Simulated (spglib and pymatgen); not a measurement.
HgB4O7: orthorhombic, a = 10.8317 Å, b = 4.4483 Å, c = 4.2418 Å, α = 90.00°, β = 90.00°, γ = 90.00°.

Question: Compute d for (1 1 -2) and (0 3 -1) and their interplanar angle.

Answer: d(1 1 -2) = 1.885 Å, d(0 3 -1) = 1.400 Å, angle between normals 46.1°; both lie in the zone [513].

Question: Compute d for (1 -2 2) and (1 3 -2) and their interplanar angle.

Answer: d(1 -2 2) = 1.520 Å, d(1 3 -2) = 1.208 Å, angle between normals 161.6°; both lie in the zone [-2 4 5].

Question: Give the spacings of the planes (233) and (1 -1 1) and the angle between them.

Answer: d(233) = 1.005 Å, d(1 -1 1) = 2.953 Å, angle between normals 84.5°; both lie in the zone [6 1 -5].

The structure is the DFT-relaxed one (GGA, GGA+U or r2SCAN) of Materials Project entry mp-12022. Worked out with spglib and pymatgen to 0.01 Å.
